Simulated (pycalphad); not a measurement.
Phase fractions of Zn-13.27Cu (wt.%)

All values are pycalphad results on the COST 507 light-alloy database (1999) (1 atm), not direct measurements. The database dates from 1999; later assessments differ in places, in temperatures and in the compounds included. Phase fractions are per mole of atoms. Diffusion is slow at the low end, where real alloys seldom reach equilibrium.

| T (°C) | LIQUID | HCP_A3 | HCP_ZN |
|---|---|---|---|
| 577 | 0.600 | 0.400 | - |
| 557 | 0.467 | 0.533 | - |
| 537 | 0.359 | 0.641 | - |
| 517 | 0.266 | 0.734 | - |
| 497 | 0.184 | 0.816 | - |
| 477 | 0.108 | 0.892 | - |
| 457 | 0.036 | 0.964 | - |
| 437 | - | 1.000 | - |
| 277 | - | 1.000 | - |
| 257 | - | 0.992 | 0.008 |
| 237 | - | 0.981 | 0.019 |
| 217 | - | 0.970 | 0.030 |
| 197 | - | 0.959 | 0.041 |
| 177 | - | 0.949 | 0.051 |
| 157 | - | 0.939 | 0.061 |
| 137 | - | 0.929 | 0.071 |
| 117 | - | 0.919 | 0.081 |
| 97 | - | 0.910 | 0.090 |
| 77 | - | 0.900 | 0.100 |
| 57 | - | 0.891 | 0.109 |
| 37 | - | 0.882 | 0.118 |

HCP_A3 is hcp; HCP_ZN is hcp (Zn). In Cu-Zn the hcp model also describes the ε phase near CuZn₄.
